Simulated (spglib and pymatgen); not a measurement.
An unreduced description of a crystal follows.

```cif
data_H12Br6MgO6Zn2
_chemical_formula_sum 'Br6 H12 Mg1 O6 Zn2'
_space_group_name_H-M_alt 'P 1'
_space_group_IT_number 1
_cell_length_a 8.49567
_cell_length_b 13.46012
_cell_length_c 8.49567
_cell_angle_alpha 78.991
_cell_angle_beta 77.222
_cell_angle_gamma 142.389
loop_
_space_group_symop_operation_xyz
  'x, y, z'
loop_
_atom_site_label
_atom_site_type_symbol
_atom_site_fract_x
_atom_site_fract_y
_atom_site_fract_z
_atom_site_occupancy
Br1 Br 0.07935 0.10774 0.32173 1
Br2 Br 0.73835 0.72474 0.89673 1
Br3 Br 0.18555 0.69294 0.83253 1
Br4 Br 0.31335 0.72474 0.32173 1
Br5 Br 0.63215 0.13954 0.38593 1
Br6 Br 0.50435 0.10774 0.89673 1
H1 H 0.59685 0.35504 0.77243 1
H2 H 0.36805 0.47744 0.29883 1
H3 H 0.31145 0.49274 0.85963 1
H4 H 0.00545 0.33974 0.85963 1
H5 H 0.07045 0.82864 0.29883 1
H6 H 0.50625 0.33974 0.35883 1
H7 H 0.74725 0.00384 0.91963 1
H8 H 0.44965 0.35504 0.91963 1
H9 H 0.89445 0.00384 0.77243 1
H10 H 0.92325 0.82864 0.44603 1
H11 H 0.22085 0.47744 0.44603 1
H12 H 0.81225 0.49274 0.35883 1
Mg1 Mg 0.40885 0.41624 0.60923 1
O1 O 0.52615 0.38694 0.78513 1
O2 O 0.29155 0.44554 0.43333 1
O3 O 0.21275 0.41624 0.80533 1
O4 O 0.87795 0.73874 0.43333 1
O5 O 0.60495 0.41624 0.41313 1
O6 O 0.93975 0.09374 0.78513 1
Zn1 Zn 0.25125 0.91624 0.76683 1
Zn2 Zn 0.56645 0.91624 0.45163 1
```

Problem. What is the symmetry of this crystal? Give space group, standard cell and sites.

Solution. Orthorhombic, point group mmm, Pearson symbol oI54; the primitive cell holds 27 atoms. Sites, in one of the equivalent choices of origin:

Space group Immm (No. 71); a = 8.2915 Å, b = 10.3697 Å, c = 10.6031 Å, α = β = γ = 90.00°

```
atom  site  symmetry       x       y       z
----  ----  --------  ------  ------  ------
Mg      2a       mmm  0.0000  0.0000  0.0000
Zn      4j       mm2  0.0000  0.5000  0.1576
H      16o         1  0.2368  0.1756  0.0736
H       8l       m..  0.0000  0.0765  0.2504
Br      4f       2mm  0.2233  0.5000  0.0000
Br      8l       m..  0.0000  0.3085  0.2875
O       8n       ..m  0.1759  0.1466  0.0000
O       4i       mm2  0.0000  0.0000  0.1961
```

The structure is the DFT-relaxed one (GGA, GGA+U or r2SCAN) of Materials Project entry mp-697121. (spglib and pymatgen; tolerance 0.01 Å.)
